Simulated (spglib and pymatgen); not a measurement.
A powder of Cd₂Hg is tetragonal.

Simulated powder pattern, Mo Kα, λ = 0.71073 Å (kinematic, ideal powder, no thermal factors, no anomalous dispersion; the 18 strongest lines at most, above 1 %, up to 2θ = 45°):

| 2θ (°) | I/Imax (%) |
|---|---|
| 9.50 | 4.3 |
| 11.21 | 11 |
| 14.37 | 84 |
| 17.26 | 4.4 |
| 17.54 | 100 |
| 20.38 | 33 |
| 23.31 | 3.9 |
| 27.01 | 59 |
| 28.77 | 6.1 |
| 28.97 | 12 |
| 32.30 | 17 |
| 32.48 | 17 |
| 34.07 | 14 |
| 35.52 | 12 |
| 40.03 | 17 |
| 41.29 | 7.5 |
| 41.44 | 3.7 |
| 43.94 | 12 |

Q: What lattice and cell parameters give these lines?

A: Centring I, a = 4.018 Å, b = 4.018 Å, c = 8.582 Å, α = 90.00°, β = 90.00°, γ = 90.00°. Lines: 9.50° (002), 11.21° (101), 14.37° (110), 17.26° (112), 17.54° (103), 20.38° (200), 23.31° (211), 27.01° (213), 28.77° (006), 28.97° (220), 32.30° (116), 32.48° (310), 34.07° (303), 35.52° (206), 40.03° (323), 41.29° (226), 41.44° (400), 43.94° (316). The structure behind the pattern has space group I4/mmm (No. 139); the lines alone need not fix it.

Structure: Materials Project mp-11299, relaxed with DFT. By spglib and pymatgen, symprec 0.01 Å.
